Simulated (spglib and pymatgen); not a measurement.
A powder of CaFeO2 is tetragonal.

Simulated powder pattern, Cu Kα, λ = 1.54184 Å (kinematic, ideal powder, no thermal factors, no anomalous dispersion; the 18 strongest lines at most, above 1 %, up to 2θ = 90°):

| 2θ (°) | I/Imax (%) |
|---|---|
| 22.60 | 3.7 |
| 25.81 | 13 |
| 30.47 | 5.8 |
| 32.17 | 33 |
| 34.57 | 100 |
| 44.90 | 8.7 |
| 46.14 | 37 |
| 53.62 | 5.0 |
| 55.76 | 5.0 |
| 58.38 | 6.0 |
| 58.91 | 39 |
| 63.42 | 9.5 |
| 67.31 | 9.4 |
| 72.91 | 5.0 |
| 76.58 | 6.2 |
| 77.46 | 4.2 |
| 77.92 | 6.6 |
| 84.15 | 3.6 |

### Question
What lattice and cell parameters give these lines?

### Answer
Centring P, a = 5.5643 Å, b = 5.5643 Å, c = 3.4520 Å, α = 90.00°, β = 90.00°, γ = 90.00°. Lines: 22.60° (110), 25.81° (001), 30.47° (101), 32.17° (200), 34.57° (111), 44.90° (211), 46.14° (220), 53.62° (221), 55.76° (102), 58.38° (112), 58.91° (311), 63.42° (202), 67.31° (400), 72.91° (222), 76.58° (420), 77.46° (312), 77.92° (331), 84.15° (322). The structure behind the pattern has space group P-42₁m (No. 113); the lines alone need not fix it.

Structure: Materials Project mp-1079680, relaxed with DFT. By spglib and pymatgen, symprec 0.01 Å.
